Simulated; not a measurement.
**The stack of 2H-WSSe under 2H-MoSSe, shifted by a third of the diagonal between two gates**

How do the bands of the stack of 2H-WSSe under 2H-MoSSe, shifted by a third of the diagonal follow a displacement field between two gates?

Program: an electronic-structure code. Level of theory: plane-wave DFT, PBE-D3(BJ), built-in PAW, in the first sound run; inputs show where later runs differ. Results are calculated unless marked as measured.

Most raw output is cut from this account.

**1. Starting point**

The cell holds 6 atoms: 2 Se, 1 W, 2 S and 1 Mo. Cell: a = 3.250 Å, b = 3.250 Å, c = 51.048 Å, α = 90.0°, β = 90.0°, γ = 120.0°. Regions: layer 1: 2H-WSSe, 3 atoms (1 Se, 1 W and 1 S); layer 2: 2H-MoSSe, 3 atoms (1 Se, 1 Mo and 1 S). Vacuum lies along c.

**2. Relaxation**

The starting cell is a guess, so the in-plane lattice and the atoms are relaxed first, with the slab cut off from its images along the normal.

The input, input.yaml:

```yaml
crystal:
  lattice:
    - [3.25, 0.0, 0.0]
    - [-1.625, 2.8145825623, 0.0]
    - [0.0, 0.0, 51.0478841844]
  atoms:
    - { symbol: Se, position: [0.3333333333, 0.6666666667, 0.4015837351] }
    - { symbol: W, position: [0.0, 0.0, 0.4390136886] }
    - { symbol: S, position: [0.3333333333, 0.6666666667, 0.4722000371] }
    - { symbol: Se, position: [0.6666666667, 0.3333333333, 0.5319478611] }
    - { symbol: Mo, position: [0.3333333333, 0.6666666667, 0.5673739223] }
    - { symbol: S, position: [0.6666666667, 0.3333333333, 0.5984162649] }
  periodic: [true, true, false]
kpoints:
  mp_grid: { grid: [12, 12, 1] }
hamiltonian:
  xc: pbe
  dispersion: d3bj
scf:
  occupations: { method: fermi_dirac, width: 0.05 }
  convergence: { dr2_threshold: 1.0e-09 }
relax:
  f_tol: 0.004
  max_steps: 90
  cell: {}
output:
  write_potential: true
  write_density: true
  volumetric_format: npy
```

On the command line:

```
$ dft run input.yaml --threads 4 --pin off --max-ram 6144MiB --backend cpu --events-out ev --progress --plain --runs-dir out
```

The job ended after 65 s (4 threads of Intel Xeon Platinum 8375C at 2.90GHz (Ice Lake), shared host; peak memory 1.1 GiB; 4.2 min of CPU time).

The steps of the relaxation:

```csv
step,energy less that of the first step (eV),largest force component (eV/Å),volume (Å³)
1,0.0000,2.7016,466.96
2,-0.6372,0.8892,461.69
3,-0.6783,0.0940,455.81
4,-0.6797,0.0221,458.30
5,-0.6798,0.0039,457.98
6*,-0.6795,0.0039,457.98
```

Relaxation steps marked * repeat the geometry before them on a plane-wave basis chosen anew for their cell, so energy and pressure can jump there.

The run keeps the 6 symmetry operations that it works with, so distortions that break them were not tested.

```csv
cell as run,before,after,change
a (Å),3.250,3.219,-1.0 %
b (Å),3.250,3.219,-1.0 %
```

The atoms that moved most (Å, along periodic axes as changes of fractional coordinates times the final cell, across vacuum about the mean position):

```csv
atom,dx,dy,dz,length
Se1,0.000,0.000,0.357,0.357
S6,0.000,0.000,-0.246,0.246
Mo5,0.000,0.000,-0.194,0.194
W2,0.000,0.000,0.165,0.165
Se4,0.000,0.000,-0.092,0.092
S3,0.000,0.000,0.011,0.011
```

The relaxed structure:

```xyz
6
Lattice="3.2186 0.0000 0.0000 -1.6093 2.7874 0.0000 0.0000 0.0000 51.0479" Properties=species:S:1:pos:R:3
Se    0.0000    1.8583   20.8568
W     0.0000    0.0000   22.5757
S     0.0000    1.8583   24.1157
Se    1.6093    0.9291   27.0627
Mo    0.0000    1.8583   28.7691
S     1.6093    0.9291   30.3016
```

The lattice constant a goes from 3.250 to 3.219 Å.

**3. Gated layer, displacement field 0, start network**

The slab is cut off from its images along the normal. Two sheets of opposite charge stand for the gates, so the stack stays neutral in a displacement field; barriers ahead of the sheets keep electrons from leaking to them. The uncharged case sets the zero.

The cell differs from the one that the last finished run ended in (c 51.048 → 49.445 Å).

The input, input.yaml:

```yaml
crystal:
  lattice:
    - [3.2186085447, 0.0, 0.0]
    - [-1.6093042723, 2.7873967645, 0.0]
    - [0.0, 0.0, 49.4448132702]
  atoms:
    - { symbol: Se, position: [0.3333333333, 0.6666666667, 0.4044913648] }
    - { symbol: W, position: [0.0, 0.0, 0.439255698] }
    - { symbol: S, position: [0.3333333333, 0.6666666667, 0.4704024055] }
    - { symbol: Se, position: [0.6666666667, 0.3333333333, 0.5300029654] }
    - { symbol: Mo, position: [0.3333333333, 0.6666666667, 0.5645152973] }
    - { symbol: S, position: [0.6666666667, 0.3333333333, 0.5955086352] }
  periodic: [true, true, false]
  symmetry: { detect: true }
kpoints:
  mp_grid: { grid: [24, 24, 1] }
  band_path:
    path: [[0, 0, 0], [0.5, 0, 0], [0.33333333, 0.33333333, 0], [0, 0, 0]]
    npoints: 16
hamiltonian:
  xc: pbe
  dispersion: d3bj
scf:
  occupations: { method: fermi_dirac, width: 0.02585 }
  convergence: { dr2_threshold: 1.0e-10 }
output:
  forces: true
  eigenvalues: true
  dos: { projected: true, e_range: [-3, 3], de: 0.01 }
  write_potential: true
  write_density: true
  volumetric_format: npy
  elf: true
external_charges:
  - { charge: 0, barrier: 10, axis: 3, height: 32.945, sigma: 0.25 }
  - { charge: 0, barrier: 10, axis: 3, height: 16.5, sigma: 0.25 }
```

Run time: 53 s. Hardware: 4 threads; peak memory 1.6 GiB.

This step gave:

| Quantity | Value |
| --- | --- |
| gap on the k-mesh | 1.107 eV |
| gap along the path | 1.105 eV |
| smallest direct gap along the path | 1.438 eV |
| gap, the smaller of path and mesh | 1.105 eV |
| potential beyond the upper barrier and gate, less the barrier, from the Fermi level | 5.207 eV |

Running mean over a fixed 2.6 Å (it still follows the layers) of the planar mean; beyond a gate it holds the 10 eV model barrier. Table of electron's electrostatic potential energy less the Fermi level by z:

```csv
z (Å),electron's electrostatic potential energy less the Fermi level (eV)
4,13.8
5,13.8
6,13.8
7,13.8
8,13.8
9,13.8
10,13.8
11,13.8
12,13.8
13,13.8
14,13.8
15,13.7
16,10.7
17,6.88
18,3.05
19,-0.725
20,-5.25
21,-10.8
22,-11.7
23,-8.37
24,-2.34
25,-0.760
26,-3.52
27,-9.84
28,-11.0
29,-9.26
30,-2.03
31,2.93
32,6.50
33,10.4
34,14.2
35,15.2
36,15.2
37,15.2
38,15.2
39,15.2
40,15.2
41,15.2
42,15.2
43,15.2
44,15.2
45,15.2
```

The density of states has structure finer than the step of the table below, so its rows give means over 0.1 eV, whole bins alone (the curve runs from -3 to 2.08 eV). Peaks (eV: height): -2.70: 8.78, -2.37: 8.87, -1.92: 8.28, 1.38: 9.43, 1.44: 10.5, 1.59: 13.0, 1.84: 10.7.

The density of states by energy, zero at the Fermi level of the run, which the smearing sets inside the gap; means over each step:

```csv
energy (eV),density of states (states/eV a cell)
-2.9,4.48
-2.8,4.43
-2.7,6.71
-2.6,5.23
-2.5,4.87
-2.4,7.17
-2.3,4.48
-2.2,3.15
-2.1,4.62
-2.0,4.38
-1.9,6.61
-1.8,3.50
-1.7,3.50
-1.6,3.37
-1.5,3.50
-1.4,5.40
-1.3,4.20
-1.2,3.62
-1.1,3.71
-1.0,1.79
-0.9,1.22
-0.8,0.739
-0.7,0.356
-0.6,0.374
-0.5,0.0400
-0.4,0
-0.3,0
-0.2,0
-0.1,0
0.0,0
0.1,0
0.2,0
0.3,0
0.4,0
0.5,0
0.6,1.18
0.7,2.12
0.8,3.08
0.9,3.08
1.0,3.74
1.1,4.67
1.2,5.10
1.3,6.95
1.4,8.57
1.5,6.63
1.6,8.27
1.7,7.13
1.8,9.49
1.9,9.10
2.0,7.80
```

Projected DOS per atom over height of the atomic layer and energy from the Fermi level. Layers: Se W S Se Mo S from below.

Ten even steps from '0' (0.00 states/eV) to '9' (3.11 states/eV), each cell a mean:
```
171273
172292
291171
150281
140140
140010
010000
000000
000000
000000
000000
000000
000010
000041
010162
020142
141111
151331
010322
321433
431423
332211
```
Columns: height of the atomic layer (Å) from 20 to 29.4 (not evenly spaced); rows upwards: energy from the Fermi level (eV) from -2.98 to 2.07.

Electronic bands along the path, in eV, zero at the Fermi level of the run, which the smearing sets inside the gap:

```csv
point,band 33,band 34,band 35,band 36,band 37,band 38,band 39,band 40
Γ,-1.93,-1.93,-1.13,-0.53,1.78,1.78,2.06,2.06
halfway,-2.28,-2.17,-1.87,-1.46,0.83,1.30,1.35,1.62
M,-2.13,-2.09,-1.47,-1.41,1.40,1.59,1.78,1.87
halfway,-3.07,-2.73,-1.51,-1.01,1.24,1.30,2.03,2.15
K,-3.36,-2.97,-1.16,-0.78,0.66,0.89,1.79,1.98
halfway,-2.51,-1.96,-1.87,-1.38,0.58,1.02,1.47,1.59
Γ,-1.93,-1.93,-1.13,-0.53,1.78,1.78,2.06,2.06
```

Valence density in the ca plane at fractional y = 0.667, with atoms of Se and S and Mo within 0.2 Å of it. It is the smooth field of the valence electrons, not physical close to the nuclei.

Ten steps, logarithmic in the rise over the least value, from '0' (0 e/Å³) to '9' (24 e/Å³), each cell a mean:
```
00000000000000011112321111000011222111112221
00000000000000011112321111000012222111112221
00000000000001122222222222100001222222222211
00000000000012355321112333210000111345532110
00000000000013699521113323321000012467652100
00000000000013799521113323321000012467652100
00000000000012466321112333310000111356532110
00000000000001222222222222100001122223222211
```
Columns run along c (16.0 Å, from fractional 0.29 to 0.62 of the cell), rows up along a (3.2 Å). Atoms in or near the plane, at fractional coordinates: Se at (0.40, 0.33), S at (0.47, 0.33), Mo at (0.56, 0.33).

ELF in the ca plane at fractional y = 0.667, with atoms of Se and S and Mo within 0.2 Å of it. It is the smooth field of the valence electrons, not physical close to the nuclei.

Ten even steps from '0' (0.00) to '9' (0.93), each cell a mean:
```
12333223322332101577776322467887531000000000
11233113312221001577776422467887631000000000
56776422235776410356664222246765310000000000
88877742258889850124442466424432100000000000
98535642367338981001223766732210000000000000
98425642367228982001224765742110000000000000
98767742268779961013432577523321000000000000
77777532236887620256663233246664310000000000
```
Columns run along c (16.0 Å, from fractional 0.39 to 0.71 of the cell), rows up along a (3.2 Å). Atoms in or near the plane, at fractional coordinates: Se at (0.40, 0.33), S at (0.47, 0.33), Mo at (0.56, 0.33).

Electrostatic potential energy in the ca plane at fractional y = 0.667, with atoms of Se and S and Mo within 0.2 Å of it. With pseudopotentials it is smooth inside the atoms' cores, unlike the true potential.

Ten even steps from '0' (-51 eV) to '9' (9 eV), each cell a mean:
```
99999988888888777765456777888876556777777667
99999988888888777765456777888876556777777667
99999988888887666666566766788877667765567777
99999988888876444467776423578887777520146778
99999988888875565457775121268888876200015788
99999988888875566457775122268888876200015788
99999988888876444467776322478888777410036788
99999988888887655666666666788887777654567777
```
Columns run along c (16.0 Å, from fractional 0.29 to 0.62 of the cell; values clipped at the 3rd and 97th percentile), rows up along a (3.2 Å). Atoms in or near the plane, at fractional coordinates: Se at (0.40, 0.33), S at (0.47, 0.33), Mo at (0.56, 0.33).

The gap, the smaller of path and mesh, is 1.105 eV.

**4. Gated layer, displacement field 1.81 V/nm**

input.yaml, as its differences from that of step 3:

```diff
@@ -28,3 +28,2 @@
   eigenvalues: true
-  dos: { projected: true, e_range: [-3, 3], de: 0.01 }
   write_potential: true
@@ -32,5 +31,6 @@
   volumetric_format: npy
-  elf: true
 external_charges:
   - { charge: 0, barrier: 10, axis: 3, height: 32.945, sigma: 0.25 }
+  - { charge: -0.008972, axis: 3, height: 34.445, sigma: 0.5 }
   - { charge: 0, barrier: 10, axis: 3, height: 16.5, sigma: 0.25 }
+  - { charge: 0.008972, axis: 3, height: 15.0, sigma: 0.5 }
```

Run time: 61 s. Hardware: 4 threads; peak memory 1.4 GiB.

This step gave:

```
gap on the k-mesh                                                                   : 1.024 eV
gap along the path                                                                  : 1.024 eV
smallest direct gap along the path                                                  : 1.297 eV
gap, the smaller of path and mesh                                                   : 1.024 eV
potential beyond the upper barrier and gate, less the barrier, from the Fermi level : 6.022 eV
```

The electronic bands at the labelled points (eV, zero at the Fermi level of the run, which the smearing sets inside the gap):

```csv
point,band 33,band 34,band 35,band 36,band 37,band 38,band 39,band 40
Γ,-1.85,-1.85,-1.09,-0.49,1.73,1.73,1.99,1.99
halfway,-2.26,-2.09,-1.88,-1.37,0.78,1.30,1.34,1.70
M,-2.20,-2.14,-1.40,-1.33,1.48,1.53,1.80,1.85
halfway,-3.00,-2.65,-1.57,-0.93,1.19,1.37,2.09,2.10
K,-3.36,-2.88,-1.22,-0.70,0.60,0.97,1.75,2.07
halfway,-2.45,-1.94,-1.87,-1.29,0.54,1.05,1.42,1.64
Γ,-1.85,-1.85,-1.09,-0.49,1.73,1.73,1.99,1.99
```

The gap, the smaller of path and mesh, is 1.024 eV.

**5. Gated layer, displacement field -1.81 V/nm**

input.yaml, as its differences from that of step 4:

```diff
@@ -33,4 +33,4 @@
   - { charge: 0, barrier: 10, axis: 3, height: 32.945, sigma: 0.25 }
-  - { charge: -0.008972, axis: 3, height: 34.445, sigma: 0.5 }
+  - { charge: 0.008972, axis: 3, height: 34.445, sigma: 0.5 }
   - { charge: 0, barrier: 10, axis: 3, height: 16.5, sigma: 0.25 }
-  - { charge: 0.008972, axis: 3, height: 15.0, sigma: 0.5 }
+  - { charge: -0.008972, axis: 3, height: 15.0, sigma: 0.5 }
```

It took 58 s on 4 threads; peak memory 1.4 GiB.

The gap, the smaller of path and mesh, is 1.156 eV.

**6. Gated layer, displacement field 3.62 V/nm**

input.yaml, as its differences from that of step 5:

```diff
@@ -33,4 +33,4 @@
   - { charge: 0, barrier: 10, axis: 3, height: 32.945, sigma: 0.25 }
-  - { charge: 0.008972, axis: 3, height: 34.445, sigma: 0.5 }
+  - { charge: -0.017943, axis: 3, height: 34.445, sigma: 0.5 }
   - { charge: 0, barrier: 10, axis: 3, height: 16.5, sigma: 0.25 }
-  - { charge: -0.008972, axis: 3, height: 15.0, sigma: 0.5 }
+  - { charge: 0.017943, axis: 3, height: 15.0, sigma: 0.5 }
```

Run time: 61 s. Hardware: 4 threads; peak memory 1.4 GiB; 4 min of CPU time.

The gap, the smaller of path and mesh, is 0.921 eV.

**7. Gated layer, displacement field -3.62 V/nm**

input.yaml, as its differences from that of step 6:

```diff
@@ -28,2 +28,3 @@
   eigenvalues: true
+  dos: { projected: true, e_range: [-3, 3], de: 0.01 }
   write_potential: true
@@ -31,6 +32,7 @@
   volumetric_format: npy
+  elf: true
 external_charges:
   - { charge: 0, barrier: 10, axis: 3, height: 32.945, sigma: 0.25 }
-  - { charge: -0.017943, axis: 3, height: 34.445, sigma: 0.5 }
+  - { charge: 0.017943, axis: 3, height: 34.445, sigma: 0.5 }
   - { charge: 0, barrier: 10, axis: 3, height: 16.5, sigma: 0.25 }
-  - { charge: 0.017943, axis: 3, height: 15.0, sigma: 0.5 }
+  - { charge: -0.017943, axis: 3, height: 15.0, sigma: 0.5 }
```

The job ended after 57 s (4 threads; peak memory 1.5 GiB).

The density of states has structure finer than the step of the table below, so its rows give means over 0.2 eV, whole bins alone (the curve runs from -3 to 1.98 eV). Peaks (eV: height): -2.83: 12.5, -1.56: 8.38, -1.20: 9.58, 1.24: 14.0, 1.56: 12.9, 1.71: 10.7, 1.84: 10.2.

Density of states against energy, zero at the Fermi level of the run, which the smearing sets inside the gap; means over each step:

energy (eV), density of states (states/eV a cell) and a bar:
```
     -2.8        6.9 ######################
     -2.6        5.7 ##################
     -2.4        5.7 ##################
     -2.2        4.3 ##############
     -2.0        3.7 ############
     -1.8        4.0 #############
     -1.6        5.9 ###################
     -1.4        4.5 ##############
     -1.2        3.6 ###########
     -1.0        1.0 ###
     -0.8        0.3 #
     -0.6        0.2 #
     -0.4        0.0 
     -0.2        0.0 
      0.0        0.0 
      0.2        0.0 
      0.4        0.0 
      0.6        0.7 ##
      0.8        3.0 ##########
      1.0        4.5 ##############
      1.2        6.6 #####################
      1.4        5.9 ###################
      1.6        9.5 ##############################
      1.8        8.0 #########################
```

The gap, the smaller of path and mesh, is 1.172 eV.

**8. Gated layer, displacement field 5.43 V/nm**

input.yaml, as its differences from that of step 7:

```diff
@@ -35,4 +35,4 @@
   - { charge: 0, barrier: 10, axis: 3, height: 32.945, sigma: 0.25 }
-  - { charge: 0.017943, axis: 3, height: 34.445, sigma: 0.5 }
+  - { charge: -0.026915, axis: 3, height: 34.445, sigma: 0.5 }
   - { charge: 0, barrier: 10, axis: 3, height: 16.5, sigma: 0.25 }
-  - { charge: -0.017943, axis: 3, height: 15.0, sigma: 0.5 }
+  - { charge: 0.026915, axis: 3, height: 15.0, sigma: 0.5 }
```

Elapsed: 59 s, on 4 threads; peak memory 1.5 GiB; 3.8 min of CPU time.

The gap, the smaller of path and mesh, is 0.803 eV.

**9. The series together**

This step: plane-wave DFT, PBE-D3(BJ), built-in PAW; response to a displacement field between two gates.

The potential behind each gate is read from every run and counted from the uncharged case.

This step gave:

```yaml
electrostatic_distance_between_the_gates: 8.726 Å
geometric_distance_between_the_gates: 19.44 Å
```

Electron's potential behind the upper gate less behind the lower, less the value without field. Step of the electron's potential energy between the gates against displacement field D/eps0:

```csv
displacement field D/eps0 (V/nm),step of the electron's potential energy between the gates (eV)
-3.62,-3.16
-1.81,-1.58
0.00,0
1.81,1.58
3.62,3.16
5.43,4.73
```

The smaller of the gaps on the path and on the k-mesh, counted as 0 under 0.03 eV. Table of gap by displacement field D/eps0:

```csv
displacement field D/eps0 (V/nm),gap (eV)
-3.62,1.17
-1.81,1.16
0.00,1.10
1.81,1.02
3.62,0.921
5.43,0.803
```

By hand: 5.43 V/nm over the 19.44 Å between the sheets would give 10.56 V in vacuum; the run has 4.73 V, as over 8.71 Å.

[end of part 1 of 2]

[Logs are printed without paths, hosts, clocks, repeated set-up lines and the standing remarks that a program may print on its own settings, such as how far it seeks lower states.]

[Hosts, paths, dates, database ids (printed as entryN), source tags and the programs' standing remarks are cut or masked in the printed files.]

[Maps of the electrostatic potential energy from the program leave out the sawtooth potential of an applied field or a dipole correction, so their vacuum need not be flat; planar profiles and work functions include it.]

[The density of states shown here was stored with 400 of the rows of the run's finer table, so its peaks can read low, often by over a quarter, or be missed, and its means over a window can be off by a tenth or more.]
